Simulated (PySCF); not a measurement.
Gas-phase reaction: Si2H6 + 2 Cl = 2 SiH3Cl

Computed with PySCF and rigid-rotor harmonic-oscillator thermochemistry at 1 bar. † marks an energy on the PBE0/def2-TZVP geometry and frequencies. MP2 and CCSD(T) freeze the core. Open shells (unrestricted): Cl (multiplicity 2, electronic degeneracy 6); the rest are closed-shell singlets. Spin-orbit splitting is ignored; it lowers the true energy and changes the entropy of Cl. MP2 isn't extrapolated to the basis-set limit; its ΔH°(298 K) is -555.1 kJ in def2-SVP and -616.4 kJ in def2-TZVPP. CCSD(T) isn't extrapolated to the basis-set limit; its ΔH°(298 K) is -524.0 kJ in def2-SVP and -571.9 kJ in def2-TZVPP. The harmonic model lacks anharmonicity and excited electronic states, which grow with temperature; levels with a mode under 35 cm⁻¹ are left out. Internal rotation in Si2H6 is treated as a harmonic vibration of one conformer, which makes the entropy rough.

ΔH° and ΔS° at 298 K: BLYP/def2-TZVP† -564 kJ, -109 J/K; CCSD(T)/def2-SVP† -524 kJ, -109 J/K; HF/def2-TZVP† -461 kJ, -109 J/K; M06-2X/def2-TZVP† -606 kJ, -109 J/K; MP2/def2-TZVPP† -616 kJ, -109 J/K; PBE0/def2-SVP† -563 kJ, -109 J/K.

Q: With the heat capacities included, give log10 K (1 bar) at 600, 800, 1000, 1600, 2000 K from BLYP/def2-TZVP†, CCSD(T)/def2-SVP†, HF/def2-TZVP†, M06-2X/def2-TZVP†, MP2/def2-TZVPP†, PBE0/def2-SVP†.

A: 
```csv
T (K),BLYP/def2-TZVP†,CCSD(T)/def2-SVP†,HF/def2-TZVP†,M06-2X/def2-TZVP†,MP2/def2-TZVPP†,PBE0/def2-SVP†
600,43.2,39.7,34.3,46.9,47.8,43.2
800,30.8,28.2,24.1,33.6,34.2,30.8
1000,23.3,21.3,18.0,25.5,26.1,23.3
1600,12.1,10.8,8.7,13.4,13.8,12.0
2000,8.3,7.2,5.6,9.4,9.6,8.3
```
